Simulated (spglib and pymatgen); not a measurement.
# CaMgAsO4F structure problem

```
CaMgAsO4F
1.0
    3.40352    -4.52897     0.00000
    3.40352     4.52897     0.00000
   -2.88035     0.00000     6.60546
Ca Mg As O F
2 2 2 8 2
Direct
  0.33174   0.66826   0.25000
  0.66826   0.33174   0.75000
  0.00000   0.00000   0.00000
  0.00000   0.00000   0.50000
  0.67820   0.32180   0.25000
  0.32180   0.67820   0.75000
  0.38055   0.26087   0.07828
  0.61945   0.73913   0.92172
  0.73913   0.61945   0.42172
  0.26087   0.38055   0.57828
  0.10204   0.67192   0.88035
  0.89796   0.32808   0.11965
  0.32808   0.89796   0.61965
  0.67192   0.10204   0.38035
  0.08171   0.91829   0.25000
  0.91829   0.08171   0.75000
```

### Question
Give the reciprocal lattice vectors (with 2π) and the volume of the Brillouin zone.

### Answer
rows in 1/Å:
```
 0.9230  -0.6937   0.4025
 0.9230   0.6937   0.4025
 0.0000   0.0000   0.9512
```

Zone volume 1.218 Å⁻³.

### Question
How many irreducible k-points remain of a Γ-centred 7×7×5 mesh, with time reversal?

### Answer
72 of 245.

The structure is the DFT-relaxed one (GGA, GGA+U or r2SCAN) of Materials Project entry mp-7035. Analysis: spglib and pymatgen, 0.01 Å.
